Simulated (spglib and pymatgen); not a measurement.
## Tl$_{2}$InGaF$_{6}$: a form to analyse

The cell below is in an arbitrary setting: basis, origin, orientation and order of atoms are not standard.

```xyz
10
Lattice="4.5356 4.5356 9.0712 0.0000 4.5356 4.5356 -4.5356 -9.0712 -4.5356" Properties=species:S:1:pos:R:3 pbc="T T T"
F      0.5810     1.8169     5.5288
F      2.5172     1.8169     7.4651
F      2.5172     4.4162    10.0644
F     -2.0184    -2.7187     3.5926
F     -2.0184    -5.3181     0.9932
F     -0.0821    -2.7187     5.5288
Ga     2.5172     6.3525    10.0644
In    -2.0184    -2.7187     0.9932
Tl     0.2494    -0.4509     3.2610
Tl     0.2494    -0.4509     7.7966
```

Reduce this cell to its standard setting and name the space group.

Cubic, point group m-3m, Pearson symbol cF40; the primitive cell holds 10 atoms. Sites, in one of the equivalent choices of origin:

Space group Fm-3m (No. 225); a = 9.0712 Å, b = 9.0712 Å, c = 9.0712 Å, α = 90.00°, β = 90.00°, γ = 90.00°

| atom | site | symmetry | x | y | z |
|---|---|---|---|---|---|
| Tl | 8c | -43m | 0.2500 | 0.2500 | 0.2500 |
| In | 4a | m-3m | 0.0000 | 0.0000 | 0.0000 |
| Ga | 4b | m-3m | 0.5000 | 0.5000 | 0.5000 |
| F | 24e | 4m.m | 0.0000 | 0.0000 | 0.2866 |

Structure: Materials Project mp-989555, relaxed with DFT. Analysis: spglib and pymatgen, 0.01 Å.
